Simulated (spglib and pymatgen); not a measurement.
## BaSnHgS4 in Ama2

```cif
data_Ba4Hg4S16Sn4
_chemical_formula_sum 'Ba4 Sn4 Hg4 S16'
_space_group_name_H-M_alt 'Ama2'
_space_group_IT_number 40
_space_group_name_Hall 'A 2 -2a'
_cell_length_a 11.09067
_cell_length_b 11.04343
_cell_length_c 6.74250
_cell_angle_alpha 90.000
_cell_angle_beta 90.000
_cell_angle_gamma 90.000
loop_
_atom_site_label
_atom_site_type_symbol
_atom_site_symmetry_multiplicity
_atom_site_Wyckoff_symbol
_atom_site_fract_x
_atom_site_fract_y
_atom_site_fract_z
_atom_site_occupancy
Ba1 Ba 4 a 0.00000 0.00000 0.94958 1
Sn1 Sn 4 b 0.25000 0.21185 0.46360 1
Hg1 Hg 4 b 0.25000 0.32860 0.00185 1
S1 S 8 c 0.08175 0.23482 0.23448 1
S2 S 4 b 0.25000 0.05217 0.70075 1
S3 S 4 b 0.75000 0.09833 0.15565 1
```

Task: Decompose the zone-centre vibrations into irreducible representations and say which are IR or Raman active.

Result: Point group mm2, 14 atoms in the primitive cell, 42 modes. Γ = 12A1 + 8A2 + 9B1 + 13B2. Acoustic: A1 + B1 + B2. IR active: 11A1 + 8B1 + 12B2. Raman active: 11A1 + 8A2 + 8B1 + 12B2. Silent: none. (Labels as in phonopy's character tables, standard setting.)

Structure: Materials Project mp-555954, relaxed with DFT. Analysis: spglib and pymatgen, 0.01 Å.
